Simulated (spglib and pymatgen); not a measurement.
## CaH$_{2}$O$_{2}$ structure problem

```cif
data_H8Ca4O8
_chemical_formula_sum 'Ca4 H8 O8'
_space_group_name_H-M_alt 'P21/c'
_space_group_IT_number 14
_space_group_name_Hall '-P 2ybc'
_cell_length_a 5.39532
_cell_length_b 6.03902
_cell_length_c 5.95243
_cell_angle_alpha 90.000
_cell_angle_beta 104.639
_cell_angle_gamma 90.000
loop_
_space_group_symop_operation_xyz
  'x, y, z'
  '-x, -y, -z'
  '-x, y+1/2, -z+1/2'
  'x, -y+1/2, z+1/2'
loop_
_atom_site_label
_atom_site_type_symbol
_atom_site_symmetry_multiplicity
_atom_site_Wyckoff_symbol
_atom_site_fract_x
_atom_site_fract_y
_atom_site_fract_z
_atom_site_occupancy
Ca1 Ca 4 e 0.31427 0.07016 0.18758 1
H1 H 4 e 0.13152 0.50259 0.20008 1
H2 H 4 e 0.77861 0.27841 0.07990 1
O1 O 4 e 0.07367 0.37833 0.27676 1
O2 O 4 e 0.59527 0.26145 0.00605 1
```

### Question
Compute the powder pattern for Fe Kα radiation (λ = 1.93735 Å).

### Answer
Simulated powder pattern, Fe Kα, λ = 1.93735 Å (kinematic, ideal powder, no thermal factors, no anomalous dispersion; the 30 strongest lines at most, above 1 %, up to 2θ = 90°):

```
2θ (°)  d (Å)  I/Imax (%)       hkl
------  -----  ----------  --------
21.39   5.220          38     (100)
26.88   4.168          49     (011)
28.40   3.949          21     (110)
31.28   3.593          78  (-1 1 1)
37.67   3.000          79     (111)
39.31   2.880          36     (002)
42.47   2.674          12     (021)
44.24   2.573          18  (-1 1 2)
45.55   2.502          90  (-1 2 1)
47.19   2.420         100  (-2 1 1)
50.08   2.289          32     (102)
53.83   2.140          40     (112)
55.04   2.096          22  (-2 1 2)
55.40   2.084          41     (022)
55.80   2.070          43  (-1 2 2)
56.40   2.050          20     (211)
58.32   1.988          11  (-2 2 1)
58.76   1.975          13     (220)
62.09   1.878          56     (130)
63.94   1.830          31     (013)
66.48   1.767          24     (221)
67.65   1.740          15     (300)
68.16   1.729          13     (202)
69.32   1.703          23  (-2 1 3)
69.93   1.690          12  (-3 0 2)
71.90   1.650          28  (-1 2 3)
74.85   1.594          13     (230)
79.71   1.512          13     (132)
79.78   1.511          13     (311)
83.10   1.460          12     (041)
```

Structure: Materials Project mp-643392, relaxed with DFT. By spglib and pymatgen, symprec 0.01 Å.
